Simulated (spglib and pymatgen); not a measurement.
## Y₃SbO₇ in Cmcm

Space group Cmcm (No. 63); a = 7.4196 Å, b = 10.4971 Å, c = 7.4575 Å, α = 90.00°, β = 90.00°, γ = 90.00°

| atom | site | symmetry | x | y | z |
|---|---|---|---|---|---|
| Y | 4b | 2/m.. | 0.0000 | 0.5000 | 0.0000 |
| Y | 8g | ..m | 0.2657 | 0.2655 | 0.2500 |
| Sb | 4a | 2/m.. | 0.0000 | 0.0000 | 0.0000 |
| O | 4c | m2m | 0.0000 | 0.6374 | 0.2500 |
| O | 4c | m2m | 0.0000 | 0.3700 | 0.2500 |
| O | 4c | m2m | 0.0000 | 0.0680 | 0.7500 |
| O | 16h | 1 | 0.1962 | 0.1244 | 0.0300 |

Question: List all atoms of the conventional cell.

Answer: 44 atoms, in fractional coordinates:

```csv
atom,x,y,z
Y,0.0000,0.5000,0.0000
Y,0.0000,0.5000,0.5000
Y,0.5000,0.0000,0.0000
Y,0.5000,0.0000,0.5000
Y,0.2343,0.2345,0.7500
Y,0.2343,0.7655,0.2500
Y,0.2657,0.2655,0.2500
Y,0.2657,0.7345,0.7500
Y,0.7343,0.2655,0.2500
Y,0.7343,0.7345,0.7500
Y,0.7657,0.2345,0.7500
Y,0.7657,0.7655,0.2500
Sb,0.0000,0.0000,0.0000
Sb,0.0000,0.0000,0.5000
Sb,0.5000,0.5000,0.0000
Sb,0.5000,0.5000,0.5000
O,0.0000,0.3626,0.7500
O,0.0000,0.6374,0.2500
O,0.5000,0.1374,0.2500
O,0.5000,0.8626,0.7500
O,0.0000,0.3700,0.2500
O,0.0000,0.6300,0.7500
O,0.5000,0.1300,0.7500
O,0.5000,0.8700,0.2500
O,0.0000,0.0680,0.7500
O,0.0000,0.9320,0.2500
O,0.5000,0.4320,0.2500
O,0.5000,0.5680,0.7500
O,0.1962,0.1244,0.0300
O,0.1962,0.1244,0.4700
O,0.1962,0.8756,0.5300
O,0.1962,0.8756,0.9700
O,0.3038,0.3756,0.5300
O,0.3038,0.3756,0.9700
O,0.3038,0.6244,0.0300
O,0.3038,0.6244,0.4700
O,0.6962,0.3756,0.5300
O,0.6962,0.3756,0.9700
O,0.6962,0.6244,0.0300
O,0.6962,0.6244,0.4700
O,0.8038,0.1244,0.0300
O,0.8038,0.1244,0.4700
O,0.8038,0.8756,0.5300
O,0.8038,0.8756,0.9700
```

Coordinates from mp-981511 of the Materials Project (computed, not measured). By spglib and pymatgen, symprec 0.01 Å.
